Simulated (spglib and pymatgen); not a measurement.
Space group P6₃/mmc (No. 194); a = b = 4.2801 Å, c = 8.6623 Å, α = β = 90.00°, γ = 120.00°

```
atom  site  symmetry       x       y       z
----  ----  --------  ------  ------  ------
Eu      2a      -3m.  0.0000  0.0000  0.0000
Zn      2c      -6m2  0.3333  0.6667  0.2500
Ge      2d      -6m2  0.6667  0.3333  0.2500
```

Problem. List the strongest reflections for Co Kα radiation (λ = 1.79026 Å).

Solution. Simulated powder pattern, Co Kα, λ = 1.79026 Å (kinematic, ideal powder, no thermal factors, no anomalous dispersion; the 30 strongest lines at most, above 1 %, up to 2θ = 90°):

```
2θ (°)  I/Imax (%)         hkl
------  ----------  ----------
27.95           12  (1 0 -1 0)
37.07          100  (1 0 -1 2)
48.83           14      (0004)
49.45           39  (1 1 -2 0)
57.20          3.7  (1 0 -1 4)
57.76          1.8  (2 0 -2 0)
63.38           22  (2 0 -2 2)
72.04           26  (1 1 -2 4)
78.95          1.5  (2 0 -2 4)
79.42          1.5  (2 1 -3 0)
83.42           10  (1 0 -1 6)
84.37           20  (2 1 -3 2)
```

Coordinates from mp-9873 of the Materials Project (computed, not measured). By spglib and pymatgen, symprec 0.01 Å.
